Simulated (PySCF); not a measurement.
Gas-phase reaction: 2 BClF + 3 F2 = 2 BF3 + 2 ClF

Computed with PySCF and rigid-rotor harmonic-oscillator thermochemistry at 1 bar. Table values come from the NASA 1993 polynomials. After a fit of one offset per element over all species, the range-separated, M06-2X, PBE0/def2-QZVP and CCSD(T)/def2-TZVPP enthalpies, where run, lie to one side of the table for BClF (+50 kJ/mol): a fault of the table's entry, another state or a shared error of the levels is possible; this was not checked at source. † marks an energy on the PBE0/def2-TZVP geometry and frequencies; other levels use their own. CCSD(T) freezes the core. 6-31G* has spherical d functions here. Open shells (unrestricted): BClF (multiplicity 2); the rest are closed-shell singlets. B3LYP is the form with VWN-RPA correlation. For this reaction the table lies outside the span of B3LYP, CCSD(T), M06-2X, MP2, PBE0, r2SCAN, ωB97M-V, ωB97X-V in their largest bases here; which side is off was not settled. CCSD(T) isn't extrapolated to the basis-set limit; its ΔH°(298 K) is -1807.7 kJ in def2-SVP and -1842.8 kJ in def2-TZVPP. The harmonic model lacks anharmonicity and excited electronic states, which grow with temperature; levels with a mode under 35 cm⁻¹ are left out. The table's entry may be an old estimate for BClF, ClF (not checked at source).

ΔH° and ΔS° at 298 K: table -1744 kJ, -193 J/K; B3LYP/def2-TZVP† -1828 kJ, -190 J/K; CCSD(T)/def2-SVP† -1808 kJ, -190 J/K; HF/6-31G* -1878 kJ, -191 J/K; M06-2X/def2-TZVP† -1908 kJ, -190 J/K.

### Question
With the heat capacities included, give log10 K at 500, 1200, 1400, 1600, 2000 K for each.

### Answer
```
T (K)  table  B3LYP/def2-TZVP†  CCSD(T)/def2-SVP†  HF/6-31G*  M06-2X/def2-TZVP†
-----  -----  ----------------  -----------------  ---------  -----------------
500    172.1             181.0              178.9      186.2              189.3
1200    65.7              69.6               68.7       71.6               73.0
1400    54.8              58.2               57.4       60.0               61.2
1600    46.7              49.7               49.0       51.2               52.3
2000    35.3              37.8               37.3       39.0               39.9
```
Ten kJ in ΔG° is worth 1.04 decades in K at 500 K and 0.26 at 2000 K. Holding ΔH° and ΔS° at their 298 K values would give 35.5 (table), 37.8 (B3LYP/def2-TZVP†), 37.3 (CCSD(T)/def2-SVP†) at 2000 K.
